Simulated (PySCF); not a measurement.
Gas-phase reaction: SiH₄ + Si + 2 CH₂ ⇌ 2 H₂CSiH₂

Computed with PySCF and rigid-rotor harmonic-oscillator thermochemistry at 1 bar. † marks an energy on the PBE0/def2-TZVP geometry and frequencies. CCSD(T) freezes the core. Open shells (unrestricted): Si (multiplicity 3), CH₂ (multiplicity 3); the rest are closed-shell singlets. Spin-orbit splitting is ignored; it lowers the true energy and changes the entropy of Si. B3LYP is the form with VWN-RPA correlation. H₂CSiH₂: computed as isolated molecules; such fragments, hydroxides, amides, oligomers or adducts are transient or little studied in the gas. CCSD(T) isn't extrapolated to the basis-set limit.

| level | ΔH°(298 K), kJ |
|---|---|
| B3LYP/def2-TZVP† | -852 |
| BLYP/def2-TZVP† | -868 |
| CCSD(T)/def2-TZVPP† | (withheld) |
| HF/def2-TZVP† | (withheld) |
| PBE/def2-TZVP† | -894 |
| PBE0/def2-QZVP† | -851 |
| LDA/def2-TZVP† | (withheld) |
| ωB97X-V/def2-TZVP† | (withheld) |

Problem. Some entries are withheld; supply them.

Solution. 
- CCSD(T)/def2-TZVPP†, ΔH°(298 K), kJ: -845
- HF/def2-TZVP†, ΔH°(298 K), kJ: -460
- LDA/def2-TZVP†, ΔH°(298 K), kJ: -1054
- ωB97X-V/def2-TZVP†, ΔH°(298 K), kJ: -885
